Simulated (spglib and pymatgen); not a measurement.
PrInCu5 in Pnma

Space group Pnma (No. 62); a = 8.3085 Å, b = 5.0694 Å, c = 10.5341 Å, α = β = γ = 90.00°

| atom | site | symmetry | x | y | z |
|---|---|---|---|---|---|
| Pr | 4c | .m. | 0.2436 | 0.7500 | 0.0584 |
| In | 4c | .m. | 0.1403 | 0.2500 | 0.8606 |
| Cu | 4c | .m. | 0.3184 | 0.2500 | 0.2447 |
| Cu | 8d | 1 | 0.0674 | 0.0008 | 0.3130 |
| Cu | 4c | .m. | 0.0608 | 0.2500 | 0.1088 |
| Cu | 4c | .m. | 0.4167 | 0.2500 | 0.0154 |

All Cu atoms are moved by 0.15 Å along [001], the rest is kept.

### Question
What space group results, and how do the sites split?

### Answer
Orthorhombic, point group mm2 (order 4, from 8), Pearson symbol oP28. (No energy is implied.) Sites in one of the equivalent settings:

Space group Pmn2₁ (No. 31); a = 5.069 Å, b = 8.308 Å, c = 10.534 Å, α = 90.00°, β = 90.00°, γ = 90.00°

```csv
atom,site,symmetry,x,y,z
Pr,2a,m..,0.5000,0.4936,0.4416
Pr,2a,m..,0.0000,0.0064,0.5584
In,2a,m..,0.0000,0.3903,0.6394
In,2a,m..,0.5000,0.1097,0.3606
Cu,2a,m..,0.0000,0.5684,0.2410
Cu,2a,m..,0.0000,0.0684,0.2305
Cu,4b,1,0.2492,0.3174,0.1728
Cu,4b,1,0.2508,0.1826,0.7987
Cu,2a,m..,0.0000,0.3108,0.3770
Cu,2a,m..,0.0000,0.8108,0.0945
Cu,2a,m..,0.0000,0.6667,0.4704
Cu,2a,m..,0.0000,0.1667,0.0012
```

Structure: Materials Project mp-1209796, relaxed with DFT. By spglib and pymatgen, symprec 0.01 Å.
